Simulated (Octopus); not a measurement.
**MgTe (P63mc, No. 186): Octopus summary**

MgTe (P63mc, No. 186):
```xyz
4
Lattice="4.5902 0.0000 0.0000 -2.2951 3.9752 0.0000 0.0000 0.0000 7.4378" Properties=species:S:1:pos:R:3 pbc="T T T"
Mg     0.0000     2.6502     7.4080
Mg     2.2951     1.3251     3.6891
Te     0.0000     2.6502     2.7818
Te     2.2951     1.3251     6.5007
```
The cell is a database entry, not relaxed again.

All numbers are Octopus results at the level LDA (grid spacing about 0.16 Å, Γ-centred 6×6×4 k-mesh, no spin polarisation; PseudoDojo 0.4 LDA potentials), not measurements. Spin-orbit coupling is left out.

What band gap does LDA give on the standard high-symmetry path?

2.18 eV, direct at Γ. A grid finer by a fifth moves the gap between mesh points by 0.01 eV.
